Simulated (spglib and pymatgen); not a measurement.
Space group Pnma (No. 62); a = 10.544 Å, b = 6.475 Å, c = 9.766 Å, α = β = γ = 90.00°

```tsv
atom	site	symmetry	x	y	z
Tl	4c	.m.	0.3247	0.2500	0.0245
I	4c	.m.	0.1503	0.2500	0.3495
I	4c	.m.	0.1263	0.7500	0.0435
I	4c	.m.	0.0818	0.2500	0.7670
```

The cell is strained by +2 % along [010]; perpendicular directions and fractional coordinates are kept.

**Question.** Give the symmetry of the changed crystal and its independent sites.

**Answer.** Orthorhombic, point group mmm (order 8, from 8), Pearson symbol oP16. Sites in one of the equivalent settings:

Space group Pnma (No. 62); a = 10.544 Å, b = 6.604 Å, c = 9.766 Å, α = β = γ = 90.00°

```json
[
 {"atom": "Tl", "site": "4c", "symmetry": ".m.", "x": "0.3247", "y": "0.2500", "z": "0.0245"},
 {"atom": "I", "site": "4c", "symmetry": ".m.", "x": "0.1503", "y": "0.2500", "z": "0.3495"},
 {"atom": "I", "site": "4c", "symmetry": ".m.", "x": "0.1263", "y": "0.7500", "z": "0.0435"},
 {"atom": "I", "site": "4c", "symmetry": ".m.", "x": "0.0818", "y": "0.2500", "z": "0.7670"}
]
```

The structure is the DFT-relaxed one (GGA, GGA+U or r2SCAN) of Materials Project entry mp-28329. By spglib and pymatgen, symprec 0.01 Å.
